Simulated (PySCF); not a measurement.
Gas-phase reaction: 2 C2H5 + 2 CH4 = 3 C2H6

Energies from PySCF, thermal terms from the rigid-rotor harmonic-oscillator model, ideal gas at 1 bar. Table values come from the NASA 1993 polynomials. S°(298 K) at PBE0/def2-TZVP differs from the NASA 1993 table for C2H5 (+9 J/mol/K); whether the harmonic model or the table's entry is off was not settled. † marks an energy on the PBE0/def2-TZVP geometry and frequencies; other levels use their own. CCSD(T) freezes the core. 6-31G* has spherical d functions here. Open shells (unrestricted): C2H5 (multiplicity 2); the rest are closed-shell singlets. B3LYP is the form with VWN-RPA correlation. CCSD(T) isn't extrapolated to the basis-set limit; its ΔH°(298 K) is -346.8 kJ in def2-SVP and -341.1 kJ in def2-TZVPP. The harmonic model lacks anharmonicity and excited electronic states, which grow with temperature; levels with a mode under 35 cm⁻¹ are left out. Internal rotation in C2H5, C2H6 is treated as a harmonic vibration of one conformer, which makes the entropy rough. The table's entry may be an old estimate for C2H5 (not checked at source).

ΔH° and ΔS° at 298 K: table -340 kJ, -179 J/K; B3LYP/6-31G* -334 kJ, -201 J/K; B3LYP/def2-TZVP† -315 kJ, -202 J/K; BLYP/def2-TZVP† -306 kJ, -202 J/K; CCSD(T)/def2-TZVPP† -341 kJ, -202 J/K.

Question: With the heat capacities included, give log10 K at 500, 600, 1000, 1200, 1400 K for each.

Answer: 
| T (K) | table | B3LYP/6-31G* | B3LYP/def2-TZVP† | BLYP/def2-TZVP† | CCSD(T)/def2-TZVPP† |
|---|---|---|---|---|---|
| 500 | 26.1 | 24.2 | 22.2 | 21.3 | 24.9 |
| 600 | 20.1 | 18.3 | 16.7 | 15.9 | 18.9 |
| 1000 | 8.2 | 6.5 | 5.5 | 5.0 | 6.9 |
| 1200 | 5.3 | 3.6 | 2.7 | 2.3 | 3.8 |
| 1400 | 3.2 | 1.5 | 0.7 | 0.4 | 1.7 |
Ten kJ in ΔG° is worth 1.04 decades in K at 500 K and 0.37 at 1400 K. Holding ΔH° and ΔS° at their 298 K values would give 3.3 (table), 2.0 (B3LYP/6-31G*), 1.2 (B3LYP/def2-TZVP†) at 1400 K.
